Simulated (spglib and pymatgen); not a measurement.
Space group Pnma (No. 62); a = 6.7906 Å, b = 9.9312 Å, c = 6.8670 Å, α = β = γ = 90.00°

| atom | site | symmetry | x | y | z |
|---|---|---|---|---|---|
| Sr | 4c | .m. | 0.0089 | 0.7500 | 0.0331 |
| Hg | 8d | 1 | 0.2324 | 0.0098 | 0.2696 |
| Hg | 4c | .m. | 0.4870 | 0.2500 | 0.0284 |

In the conventional cell, repeated periodically, the Hg atom at (0.4870, 0.2500, 0.0284) of the first cell is removed; no atom relaxes.

**Question.** Which space group has the crystal after this change?

**Answer.** Monoclinic, point group m (order 2, from 8), Pearson symbol mP15. (No energy is implied.) Sites in one of the equivalent settings:

Space group Pm (No. 6); a = 6.791 Å, b = 9.931 Å, c = 6.867 Å, α = β = γ = 90.00°

| atom | site | symmetry | x | y | z |
|---|---|---|---|---|---|
| Sr | 1b | m | 0.0089 | 0.5000 | 0.0331 |
| Sr | 1a | m | 0.9911 | 0.0000 | 0.9669 |
| Sr | 1a | m | 0.4911 | 0.0000 | 0.5331 |
| Sr | 1b | m | 0.5089 | 0.5000 | 0.4669 |
| Hg | 2c | 1 | 0.7324 | 0.2402 | 0.2305 |
| Hg | 2c | 1 | 0.2676 | 0.2598 | 0.7696 |
| Hg | 2c | 1 | 0.7676 | 0.2598 | 0.7304 |
| Hg | 2c | 1 | 0.2324 | 0.2402 | 0.2696 |
| Hg | 1b | m | 0.5130 | 0.5000 | 0.9716 |
| Hg | 1a | m | 0.9870 | 0.0000 | 0.4716 |
| Hg | 1b | m | 0.0130 | 0.5000 | 0.5284 |

Coordinates from mp-1189701 of the Materials Project (computed, not measured). Worked out with spglib and pymatgen to 0.01 Å.
